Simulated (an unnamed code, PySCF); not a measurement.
Re(O)3(Cl) anion (ClO3Re), SMILES [Re](=[O])(=[O])(=[O])[Cl] (connectivity only; charge and spin as stated), charge -1, multiplicity 2. Atoms are numbered in the order given.

```xyz
5

Re     0.2227     0.0376     0.0000
O      1.5536     1.1555     0.0000
O      0.2342    -0.8390     1.5080
O      0.2342    -0.8390    -1.5080
Cl    -2.1957     0.4632     0.0000
```
Charge -1, spin multiplicity 2.

Geometry optimised at B3LYP-D3(BJ)/def2-SVPD. The multiplicity is an assumed one; no other spin state was optimised. The isomer is the one that the SMILES or the coordinates give; other isomers of the formula were not compared. The def2 effective core potentials stand for the cores of Re; spin–orbit coupling is left out.

Two levels are set side by side: PBE-D3(BJ)/def2-SVPD (unnamed code) and B3LYP-D3(BJ)/def2-SVPD (unnamed code). Each level has its own optimised geometry; the coordinates shown are those of the second. Frequencies come from the Hessian of PySCF at each geometry. Differences are taken from unrounded values.

| quantity | B3LYP-D3(BJ) | PBE-D3(BJ) | PBE-D3(BJ) minus B3LYP-D3(BJ) |
|---|---|---|---|
| mean bond length (Å) | 1.921 | 1.927 | 0.006 |
| bond Re1–O2 (Å) | 1.738 | 1.747 | 0.009 |
| bond Re1–O3 (Å) | 1.744 | 1.754 | 0.010 |
| bond Re1–O4 (Å) | 1.744 | 1.754 | 0.010 |
| bond Re1–Cl5 (Å) | 2.456 | 2.452 | -0.003 |
| highest harmonic wavenumber (cm⁻¹) | 952 | 918 | -34 |
| mean harmonic wavenumber (cm⁻¹) | 454 | 446 | -8 |
| zero-point energy (kcal/mol) | 5.85 | 5.74 | -0.10 |

Exact exchange shortens and stiffens bonds; PBE has none. Differences between two approximate levels are no errors against the true value.
